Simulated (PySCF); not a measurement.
Gas-phase reaction: N2 + 2 SiH4 ⇌ 2 HSiNH2 + 2 H

Computed with PySCF (xtb for GFN2) and rigid-rotor harmonic-oscillator thermochemistry at 1 bar. † marks an energy on the PBE0/def2-TZVP geometry and frequencies; other levels use their own. 6-31G* has spherical d functions here. Open shells (unrestricted): H (multiplicity 2); the rest are closed-shell singlets. GFN2 has no spin-polarisation term. B3LYP is the form with VWN-RPA correlation. HSiNH2: computed as isolated molecules; such fragments, hydroxides, amides, oligomers or adducts are transient or little studied in the gas. The harmonic model lacks anharmonicity and excited electronic states, which grow with temperature; levels with a mode under 35 cm⁻¹ are left out. Internal rotation in HSiNH2 is treated as a harmonic vibration of one conformer, which makes the entropy rough.

ΔH° and ΔS° at 298 K: B3LYP/6-31G* 616 kJ, 119 J/K; B3LYP/def2-TZVP† 599 kJ, 119 J/K; GFN2-xTB 637 kJ, 127 J/K.

Problem. With the heat capacities included, give log10 K (1 bar) at 1200, 1400, 1600, 2000, 2500 K from B3LYP/6-31G*, B3LYP/def2-TZVP†, GFN2-xTB.

Solution. 
```csv
T (K),B3LYP/6-31G*,B3LYP/def2-TZVP†,GFN2-xTB
1200,-19.9,-19.2,-20.4
1400,-16.0,-15.4,-16.4
1600,-13.0,-12.5,-13.3
2000,-8.9,-8.5,-9.1
2500,-5.6,-5.3,-5.7
```
